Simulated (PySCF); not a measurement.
Gas-phase reaction: 3 SiHF3 + 4 H3SiOH = 2 SiF2(OH)2 + 5 SiH3F

Computed with PySCF and rigid-rotor harmonic-oscillator thermochemistry at 1 bar. † marks an energy on the PBE0/def2-TZVP geometry and frequencies; other levels use their own. MP2 freezes the core. 6-31G* has spherical d functions here. All species are closed-shell singlets. B3LYP is the form with VWN-RPA correlation. H3SiOH, SiF2(OH)2: computed as isolated molecules; such fragments, hydroxides, amides, oligomers or adducts are transient or little studied in the gas. MP2 isn't extrapolated to the basis-set limit.

| level | ΔH°(298 K), kJ |
|---|---|
| B3LYP/def2-TZVP† | -19 |
| BLYP/def2-TZVP† | -12 |
| HF/6-31G* | ___ |
| M06-2X/def2-TZVP† | ___ |
| MP2/def2-SVP† | ___ |
| MP2/def2-TZVPP† | -12 |
| PBE/def2-SVP | -19 |
| PBE/def2-TZVP† | ___ |

Complete the blanks.


- HF/6-31G*, ΔH°(298 K), kJ: -36
- M06-2X/def2-TZVP†, ΔH°(298 K), kJ: -27
- MP2/def2-SVP†, ΔH°(298 K), kJ: -27
- PBE/def2-TZVP†, ΔH°(298 K), kJ: -12
